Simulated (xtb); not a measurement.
Si(H)2(OH)(OEt) (C₂H₈O₂Si), SMILES CCO[SiH2]O. All values are semi-empirical tight-binding results from xtb (GFN2-xTB unless named), good for trends rather than for accurate numbers. Geometry optimised at GFN2-xTB. Other conformers were not sampled.

```
Item                                           Result
--------------------------------------  -------------
orbital gap                                   6.90 eV
dipole moment                                  1.62 D
zero-point energy                       62.3 kcal/mol
G − E(el) at 298.15 K (modified RRHO)   42.3 kcal/mol
static polarisability (D4 model)           65.9 bohr³
solvation energy, GFN2-xTB/ALPB(water)  -4.0 kcal/mol
solvation energy, GFN2-xTB/ALPB(dmso)   -7.9 kcal/mol
```
